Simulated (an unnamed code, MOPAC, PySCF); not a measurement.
Constitutional and geometric isomers with formula C3H4O. Isolated molecules, 0 K electronic values unless said otherwise. One relaxed conformer stands for each flexible species; it need not be the lowest. Strings in code marks are SMILES.

Quantity: electronic energy of isomers of C3H4O relative to `C=CC=O` (C–C–C–O torsion 180°), in kJ/mol. The restricted reference of `C=CC=O` is unstable towards unrestricted orbitals. Semi-empirical values (MOPAC) are differences of heats of formation.

Level 1: frozen-core MP2/cc-pVTZ // PBE-D3(BJ)/def2-TZVP (unnamed code)
Level 2: B3LYP/6-311+G** // PBE-D3(BJ)/def2-TZVP (PySCF)
Level 3: SVWN5/6-31G* // PBE-D3(BJ)/def2-TZVP (PySCF)
Level 4: PM6 // PBE-D3(BJ)/def2-TZVP (MOPAC)

```
species                           level 2  level 3  level 4
--------------------------------  -------  -------  -------
`CC#CO`                             128.5    128.1    103.2
`C#CCO`                             127.4    154.6     87.2
`OC1C=C1` (H–O–C–C torsion 114°)    187.3    168.9    146.0
`C1[C@@H]2O[C@H]12`                 258.2    184.7    256.1
`C=C1CO1`                           134.3     92.1    109.2
`CC=C=O`                            -3.72   -16.55    -44.0
`OC1=CC1` (H–O–C–C torsion 180°)    189.7    152.7    160.3
`C#COC`                             182.8    179.3    156.3
```

Problem. What does level 1 give for each, and how far do the other levels lie from it on average?

Solution. 
- `CC#CO`: 114.3
- `C#CCO`: 109.9
- `OC1C=C1` (H–O–C–C torsion 114°): 170.8
- `C1[C@@H]2O[C@H]12`: 228.7
- `C=C1CO1`: 124.5
- `CC=C=O`: -7.50
- `OC1=CC1` (H–O–C–C torsion 180°): 171.7
- `C#COC`: 171.8
Mean absolute difference from level 1, which has limits of its own, over these rows (drawn at random from the members that have all these levels): level 2 15.01 kJ/mol, level 3 21.53 kJ/mol, level 4 20.60 kJ/mol.
